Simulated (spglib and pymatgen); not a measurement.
A powder of Sc(FeSn)₆ is hexagonal.

Simulated powder pattern, Mo Kα, λ = 0.71073 Å (kinematic, ideal powder, no thermal factors, no anomalous dispersion; the 18 strongest lines at most, above 1 %, up to 2θ = 45°):

| 2θ (°) | I/Imax (%) |
|---|---|
| 12.65 | 28 |
| 15.22 | 94 |
| 16.26 | 32 |
| 17.59 | 25 |
| 17.76 | 81 |
| 18.25 | 27 |
| 19.84 | 100 |
| 20.28 | 38 |
| 20.50 | 17 |
| 26.52 | 20 |
| 27.14 | 15 |
| 28.09 | 21 |
| 29.79 | 24 |
| 30.71 | 36 |
| 31.59 | 42 |
| 35.96 | 19 |
| 36.83 | 14 |
| 38.59 | 21 |

Task: Index the lines and give the lattice centring and cell parameters.

Result: Centring P, a = b = 5.367 Å, c = 8.964 Å, α = β = 90.00°, γ = 120.00°. Lines: 12.65° (1 0 -1 2), 15.22° (1 1 -2 0), 16.26° (1 0 -1 3), 17.59° (2 0 -2 0), 17.76° (1 1 -2 2), 18.25° (0004), 19.84° (2 0 -2 2), 20.28° (1 0 -1 4), 20.50° (1 1 -2 3), 26.52° (3 0 -3 0), 27.14° (2 1 -3 3), 28.09° (3 0 -3 2), 29.79° (2 1 -3 4), 30.71° (2 2 -4 0), 31.59° (1 1 -2 6), 35.96° (2 2 -4 4), 36.83° (4 0 -4 2), 38.59° (3 0 -3 6). The structure behind the pattern has space group P6/mmm (No. 191); the lines alone need not fix it.

The structure is the DFT-relaxed one (GGA, GGA+U or r2SCAN) of Materials Project entry mp-1103938. (spglib and pymatgen; tolerance 0.01 Å.)
